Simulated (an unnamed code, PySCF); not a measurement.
Nb(S)(Cl)2(Me) (CH3Cl2NbS), SMILES [Nb]([Cl])([Cl])(=[S])[CH3], multiplicity 1. Atoms are numbered in the order given.

```xyz
8

Nb    -0.0709    -0.1448     0.0083
S      1.6352    -0.9869    -0.9670
Cl     0.4868     0.6648     2.0845
Cl    -1.1979     1.2820    -1.3958
C     -1.3301    -1.8313     0.3189
H     -1.5919    -2.2996    -0.6446
H     -2.2474    -1.4788     0.8249
H     -0.8215    -2.5807     0.9482
```
Charge 0, spin multiplicity 1.

Geometry: B3LYP-D3(BJ)/def2-SVP. The spin state was assumed, not searched. The structure was generated by enumeration; whether it is a known compound was not checked. The def2 effective core potentials stand for the cores of Nb; spin–orbit coupling is left out.

Two levels are set side by side: PBE-D3(BJ)/def2-SVP (unnamed code) and B3LYP-D3(BJ)/def2-SVP (unnamed code). Each level has its own optimised geometry; the coordinates shown are those of the second. Frequencies come from the Hessian of PySCF at each geometry. Differences are taken from unrounded values.

| quantity | B3LYP-D3(BJ) |
|---|---|
| mean bond length (Å) | 1.739 |
| bond Nb1–S2 (Å) | 2.138 |
| bond Nb1–Cl3 (Å) | 2.297 |
| bond Nb1–Cl4 (Å) | 2.297 |
| bond Nb1–C5 (Å) | 2.127 |
| bond C5–H6 (Å) | 1.103 |
| bond C5–H7 (Å) | 1.105 |
| bond C5–H8 (Å) | 1.103 |
| highest harmonic wavenumber (cm⁻¹) | 3119 |
| mean harmonic wavenumber (cm⁻¹) | 948 |
| zero-point energy (kcal/mol) | 24.40 |

### Question
What does PBE-D3(BJ) give, and how far is it from B3LYP-D3(BJ)? (An estimate is asked for; the answer gives what the named calculation found.)

### Answer

```csv
quantity,PBE-D3(BJ),PBE-D3(BJ) minus B3LYP-D3(BJ)
mean bond length (Å),1.742,0.004
bond Nb1–S2 (Å),2.148,0.010
bond Nb1–Cl3 (Å),2.295,-0.003
bond Nb1–Cl4 (Å),2.295,-0.003
bond Nb1–C5 (Å),2.124,-0.003
bond C5–H6 (Å),1.111,0.008
bond C5–H7 (Å),1.113,0.008
bond C5–H8 (Å),1.111,0.008
highest harmonic wavenumber (cm⁻¹),3065,-55
mean harmonic wavenumber (cm⁻¹),923,-26
zero-point energy (kcal/mol),23.74,-0.66
```
